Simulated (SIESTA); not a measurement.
A self-consistent single point of CaClF (P4/nmm, 6 atoms in the cell) with SIESTA.

Method of the run: SIESTA with GGA PBEsol, numerical atomic orbitals TZP, PseudoDojo PBEsol standard norm-conserving potentials (rewritten from UPF to PSML).

```yaml
crystal:
  lattice:
    - [3.87066, 0.00000, 0.00000]
    - [0.00000, 3.87066, 0.00000]
    - [0.00000, 0.00000, 6.83236]
  atoms:
    - { symbol: Ca, position: [0.00000, 0.50000, 0.80483] }
    - { symbol: Ca, position: [0.50000, 0.00000, 0.19517] }
    - { symbol: Cl, position: [0.50000, 0.00000, 0.64510] }
    - { symbol: Cl, position: [0.00000, 0.50000, 0.35490] }
    - { symbol: F, position: [0.50000, 0.50000, 0.00000] }
    - { symbol: F, position: [0.00000, 0.00000, 0.00000] }
```

Reference input (self-consistent single point, DFT, LDA PW92, numerical atomic orbitals TZP, PseudoDojo LDA standard norm-conserving potentials (rewritten from UPF to PSML)): XC.functional = LDA; XC.authors = PW92; potentials = PseudoDojo LDA standard; PAO.BasisSize = TZP; PAO.EnergyShift = 0.01 Ry; MeshCutoff = 300 Ry; kgrid.MonkhorstPack = 7 7 4; OccupationFunction = FD; ElectronicTemperature = 0.05 eV; MaxSCFIterations = 150; SCF.Mixer.Method = Pulay; SCF.Mixer.Weight = 0.1. This run's input differs from it in these lines:

```diff
@@ -1,2 +1,2 @@
-# files in the folder: Ca.psml Cl.psml F.psml (PseudoDojo LDA standard)
+# files in the folder: Ca.psml Cl.psml F.psml (PseudoDojo PBEsol standard)
 SystemName  CaClF
@@ -27,4 +27,4 @@
 
-XC.functional                LDA
-XC.authors                   PW92
+XC.functional                GGA
+XC.authors                   PBEsol
 PAO.BasisSize                TZP
```

Log, with long lists cut:

```
        iscf     Eharris(eV)        E_KS(eV)     FreeEng(eV)     dDmax    Ef(eV) dHmax(eV)
   scf:    1    -4337.214860    -4337.949016    -4337.949016  1.206606 -5.824102  6.108409
   scf:    2    -4338.784164    -4338.383403    -4338.383403  0.064581 -6.067514  4.639320
   scf:    3    -4339.244364    -4339.005860    -4339.005860  0.207097 -3.681972  1.009422
   scf:    4    -4339.010138    -4339.021160    -4339.021160  0.056400 -4.111433  0.797237
   scf:    5    -4339.006963    -4339.029091    -4339.029091  0.053484 -4.329632  0.551199
   scf:    6    -4339.038370    -4339.038439    -4339.038439  0.036364 -4.352793  0.152563
   scf:    7    -4339.038401    -4339.038420    -4339.038420  0.000246 -4.349914  0.155100
   scf:    8    -4339.029635    -4339.035994    -4339.035994  0.023029 -4.364458  0.317750
   scf:    9    -4339.040238    -4339.039066    -4339.039066  0.015751 -4.338263  0.001732
mix: Pulay -- inversion failed, > SVD [rank/size] 6 / 7
   scf:   10    -4339.039064    -4339.039066    -4339.039066  0.000364 -4.337862  0.004748
   scf:   11    -4339.039067    -4339.039066    -4339.039066  0.000183 -4.338630  0.000999
   scf:   12    -4339.039066    -4339.039066    -4339.039066  0.000056 -4.338358  0.000252
SCF Convergence by DM+H criterion
max |DM_out - DM_in|         :     0.0000560991
max |H_out - H_in|      (eV) :     0.0002523492
SCF cycle converged after 12 iterations

Using DM_out to compute the final energy and forces

siesta: E_KS(eV) =            -4339.0391

siesta: E_KS - E_eggbox =     -4339.0391

siesta: Atomic forces (eV/Ang):
     1   -0.000000    0.000000   -0.101569
     2    0.000000   -0.000000    0.101569
     3   -0.000000    0.000000   -0.152256
     4   -0.000000    0.000000    0.152256
     5    0.000000    0.000000    0.000000
     6   -0.000000   -0.000000   -0.000000
   Tot   -0.000000   -0.000000   -0.000000
   Max    0.152256
   Res    0.061008    sqrt( Sum f_i^2 / 3N )
   Max    0.152256    constrained

   [... lines left out ...]
siesta: FreeEng =     -4339.039066
   [... lines left out ...]
siesta:    -0.000412    0.000000   -0.000000
siesta:     0.000000   -0.000412    0.000000
siesta:    -0.000000    0.000000    0.006246

siesta: Cell volume =        102.362154 Ang**3

siesta: Pressure (static):
siesta:                Solid            Molecule  Units
siesta:          -0.00001969          0.00000603  Ry/Bohr**3
siesta:          -0.00180751          0.00055327  eV/Ang**3
siesta:          -2.89594457          0.88642901  kBar
```

The run converged in 12 iterations. Against the reference run the pressure goes from -3.83 to -0.29 GPa, the largest force goes from 0.095 to 0.152 eV/Å and the gap on the mesh goes from 5.779 to 5.986 eV.

The starting cell comes from a database of computed structures (which also holds hypothetical and non-ambient phases and stackings), without a prior relaxation at this level. Its lattice was rescaled by a random factor within 2.5 % of one. Values carry the incompleteness of an atom-centred basis. The basis of the alkali or alkaline-earth atoms may lack their empty d shell, which can raise the gap.

Cost on one core of a shared machine: roughly 30 s.
